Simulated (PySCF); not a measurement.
Gas-phase reaction: 2 SiO(OH)₂ + 4 SiH₄ ⇌ SiO + 5 H₃SiOH

Computed with PySCF and rigid-rotor harmonic-oscillator thermochemistry at 1 bar. † marks an energy on the PBE0/def2-TZVP geometry and frequencies; other levels use their own. MP2 and CCSD(T) freeze the core. 6-31G* has spherical d functions here. All species are closed-shell singlets. SiO(OH)₂, H₃SiOH: computed as isolated molecules; such fragments, hydroxides, amides, oligomers or adducts are transient or little studied in the gas. MP2 isn't extrapolated to the basis-set limit; its ΔH°(298 K) is -27.0 kJ in def2-SVP and -15.1 kJ in def2-TZVPP. CCSD(T) isn't extrapolated to the basis-set limit; its ΔH°(298 K) is -37.5 kJ in def2-SVP and -19.7 kJ in def2-TZVPP. The harmonic model lacks anharmonicity and excited electronic states, which grow with temperature; levels with a mode under 35 cm⁻¹ are left out. Internal rotation in SiO(OH)₂, H₃SiOH is treated as a harmonic vibration of one conformer, which makes the entropy rough. Warning, large T1 diagnostic: SiO (CCSD(T)/def2-SVP†).

```
level              ΔE electronic, kJ  ΔH°(298 K), kJ  ΔS°(298 K), J/K  ΔG°(2000 K), kJ
-----------------  -----------------  --------------  ---------------  ---------------
CCSD(T)/def2-SVP†                -49             -38               98             -236
HF/6-31G*                        -45             -32              100             -234
HF/def2-TZVP†                    -44             -33               98             -231
M06-2X/def2-TZVP†                -33             -21               98             -220
MP2/def2-SVP†                    -39             -27               98             -226
PBE/def2-SVP                     -10               2               87             -173
PBE/def2-TZVP†                    -1              11               98             -188
PBE0/def2-QZVP†                  -20              -8               98             -207
PBE0/def2-SVP†                   -25             -13               98             -212
PBE0/def2-TZVP                   -12              -1               98             -199
r2SCAN/def2-TZVP†                  7              19               98             -180
```
ΔH° is lowest at CCSD(T)/def2-SVP† and highest at r2SCAN/def2-TZVP†. No reference value is set beside these.
